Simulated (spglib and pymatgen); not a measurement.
**TlIn in R-3m**

Space group R-3m, hexagonal axes (No. 166); a = 3.413 Å, b = 3.413 Å, c = 16.726 Å, α = 90.00°, β = 90.00°, γ = 120.00°

| atom | site | symmetry | x | y | z |
|---|---|---|---|---|---|
| Tl | 3b | -3m | 0.0000 | 0.0000 | 0.5000 |
| In | 3a | -3m | 0.0000 | 0.0000 | 0.0000 |

Task: Describe the stacking of atomic layers parallel to (110) and the surface mesh of an ideal cut.

Result: Surface mesh 5.911 Å × 5.913 Å, angle 109.5°, area 32.96 Å². The stacking repeats (up to a lateral shift) every 1.706 Å. Layers (atoms within 0.1 Å grouped), per mesh:

```csv
layer,height (Å),atoms,gap to next (Å)
1,0.00,Tl In,1.71
```

Coordinates from mp-1216527 of the Materials Project (computed, not measured). By spglib and pymatgen, symprec 0.01 Å.
